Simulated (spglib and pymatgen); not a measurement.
Space group Pmmn, origin choice 1 (No. 59); a = 6.0832 Å, b = 11.8597 Å, c = 6.8460 Å, α = β = γ = 90.00°

```csv
atom,site,symmetry,x,y,z
Mo,4f,.m.,0.2274,0.0000,0.2543
Br,4e,m..,0.0000,0.1570,0.0970
Br,2a,mm2,0.0000,0.0000,0.5685
Br,2b,mm2,0.0000,0.5000,0.0431
Br,4e,m..,0.0000,0.3512,0.5979
```

Q: Which reflections appear in the electron diffraction pattern down [1 -1 0]?

A: one of each Friedel pair, out to 0.63 1/Å (kinematic intensities, thin crystal, no double diffraction; above 0.5 % of the strongest):

| hkl | g (1/Å) | d (Å) | I (%) |
|---|---|---|---|
| 110 | 0.185 | 5.413 | 1.3 |
| 002 | 0.292 | 3.423 | 1.7 |
| 112 | 0.346 | 2.893 | 3.1 |
| 1 1 -2 | 0.346 | 2.893 | 3.1 |
| 220 | 0.370 | 2.706 | 26 |
| 003 | 0.438 | 2.282 | 2.8 |
| 222 | 0.471 | 2.123 | 67 |
| 2 2 -2 | 0.471 | 2.123 | 67 |
| 113 | 0.476 | 2.103 | 14 |
| 1 1 -3 | 0.476 | 2.103 | 14 |
| 330 | 0.554 | 1.804 | 5.0 |
| 331 | 0.573 | 1.745 | 100 |
| 3 3 -1 | 0.573 | 1.745 | 100 |
| 332 | 0.627 | 1.596 | 1.9 |
| 3 3 -2 | 0.627 | 1.596 | 1.9 |

The structure is the DFT-relaxed one (GGA, GGA+U or r2SCAN) of Materials Project entry mp-23312. Analysis: spglib and pymatgen, 0.01 Å.
